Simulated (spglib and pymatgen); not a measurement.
Simulated powder pattern, Cu Kα1, λ = 1.54056 Å (kinematic, ideal powder, no thermal factors, no anomalous dispersion; the 14 strongest lines at most, above 1 %, up to 2θ = 90°):

| 2θ (°) | I/Imax (%) |
|---|---|
| 15.54 | 43 |
| 25.43 | 88 |
| 25.55 | 100 |
| 36.27 | 26 |
| 36.62 | 21 |
| 44.89 | 57 |
| 45.11 | 36 |
| 52.23 | 13 |
| 52.49 | 18 |
| 58.96 | 14 |
| 59.02 | 15 |
| 65.47 | 13 |
| 71.44 | 16 |
| 71.72 | 15 |

Problem. To which candidate does the pattern belong?
(A) TlAsF6, R-3, hexagonal axes (No. 148), a = b = 7.4415 Å, c = 7.4482 Å, α = β = 90.00°, γ = 120.00°
(B) TiTl2F6, P-3m1 (No. 164), a = b = 5.9191 Å, c = 4.7642 Å, α = β = 90.00°, γ = 120.00°
(C) Rb3TlF6, I4/mmm (No. 139), a = b = 7.0001 Å, c = 9.8069 Å, α = β = γ = 90.00°
(D) Rb3TlBr6, Fm-3m (No. 225), a = b = c = 11.8715 Å, α = β = γ = 90.00°

Solution. C, Rb3TlF6, I4/mmm (No. 139), a = b = 7.0001 Å, c = 9.8069 Å, α = β = γ = 90.00°

Other candidates: TiTl2F6, DFT-relaxed, Materials Project mp-10402; Rb3TlBr6, DFT-relaxed, Materials Project mp-1114103; TlAsF6, DFT-relaxed, Materials Project mp-555911.

Coordinates from mp-7615 of the Materials Project (computed, not measured). (spglib and pymatgen; tolerance 0.01 Å.)
